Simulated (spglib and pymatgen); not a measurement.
**Mg2NCl structure problem**

```
CELL_PARAMETERS angstrom
      1.66066     0.95879     6.00298
     -1.66066     0.95879     6.00298
      0.00000    -1.91757     6.00298
ATOMIC_POSITIONS crystal
  Mg 0.22282 0.22282 0.22282
  Mg 0.77718 0.77718 0.77718
  N  0.50000 0.50000 0.50000
  Cl 0.00000 0.00000 0.00000
```

Problem. Compute the reciprocal basis b1, b2, b3 (a_i·b_j = 2π δ_ij).

Solution. rows in 1/Å:
```
 1.8918   1.0922   0.3489
-1.8918   1.0922   0.3489
 0.0000  -2.1844   0.3489
```

Zone volume 4.325 Å⁻³.

Problem. How many irreducible k-points remain of a Γ-centred 16×16×16 mesh, with time reversal?

Solution. 417 of 4096.

Structure: Materials Project mp-2647007, relaxed with DFT. Analysis: spglib and pymatgen, 0.01 Å.
